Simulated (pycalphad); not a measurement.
Computed with pycalphad from the COST 507 light-alloy database (1999), at 1 atm. The data set is of 1999 and partly superseded. The system is extrapolated from its subsystems; higher-order compounds may be missing.

Question: How does the equilibrium phase assembly of Al-19.42Cr-16.86Cu (wt.%) change on cooling from 2127 °C to 252 °C?

Answer: 
| T (°C) | phases above | phases below |
|---|---|---|
| 1040.9 | LIQUID | AL9CR4_L + LIQUID |
| 974.9 | AL9CR4_L + LIQUID | AL4CR + AL9CR4_L + LIQUID |
| 948.9 | AL4CR + AL9CR4_L + LIQUID | AL4CR + LIQUID |
| 687.6 | AL4CR + LIQUID | AL11CR2 + AL4CR + LIQUID |
| 591.1 | AL11CR2 + AL4CR + LIQUID | AL11CR2 + AL4CR + ALCU_THETA |
Changes were sought between steps of 75 K, so a narrower field can be missed.

Database names, with the compositions (at.%) that they take in these runs: AL9CR4_L: Al 69 Cr 31; AL4CR: Al 80 Cr 20; AL11CR2: Al 85 Cr 15; ALCU_THETA: Al 67 Cu 33.
